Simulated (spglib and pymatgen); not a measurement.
The cell below is in an arbitrary setting: basis, origin, orientation and order of atoms are not standard.

```cif
data_Ag2F8K4
_chemical_formula_sum 'Ag2 F8 K4'
_space_group_name_H-M_alt 'P 1'
_space_group_IT_number 1
_cell_length_a 12.59943
_cell_length_b 10.81293
_cell_length_c 3.73816
_cell_angle_alpha 69.775
_cell_angle_beta 72.014
_cell_angle_gamma 30.414
loop_
_space_group_symop_operation_xyz
  'x, y, z'
loop_
_atom_site_label
_atom_site_type_symbol
_atom_site_fract_x
_atom_site_fract_y
_atom_site_fract_z
_atom_site_occupancy
Ag1 Ag 0.49926 0.52216 0.90415 1
Ag2 Ag 0.99926 0.52216 0.40415 1
F1 F 0.72120 0.24712 0.55228 1
F2 F 0.27732 0.79720 0.25602 1
F3 F 0.62384 0.58795 0.69658 1
F4 F 0.22120 0.35332 0.94608 1
F5 F 0.12384 0.20721 0.57732 1
F6 F 0.37468 0.45637 0.11172 1
F7 F 0.77732 0.69100 0.86222 1
F8 F 0.87468 0.83711 0.23098 1
K1 K 0.91480 0.28864 0.20161 1
K2 K 0.58372 0.11972 0.74265 1
K3 K 0.41480 0.92460 0.06565 1
K4 K 0.08372 0.75568 0.60669 1
```

Question: Reduce this cell to its standard setting and name the space group.

Answer: Monoclinic, point group 2/m, Pearson symbol mP14; the primitive cell holds 14 atoms. Sites, in one of the equivalent choices of origin:

Space group P2₁/c (No. 14); a = 3.7382 Å, b = 10.1462 Å, c = 6.3786 Å, α = γ = 90.00°, β = 91.37°

```
atom  site  symmetry       x       y       z
----  ----  --------  ------  ------  ------
K       4e         1  0.4795  0.3180  0.0845
Ag      2a        -1  0.0000  0.0000  0.0000
F       4e         1  0.4050  0.0531  0.2219
F       4e         1  0.0172  0.8096  0.1246
```

Coordinates from mp-1104293 of the Materials Project (computed, not measured). Analysis: spglib and pymatgen, 0.01 Å.
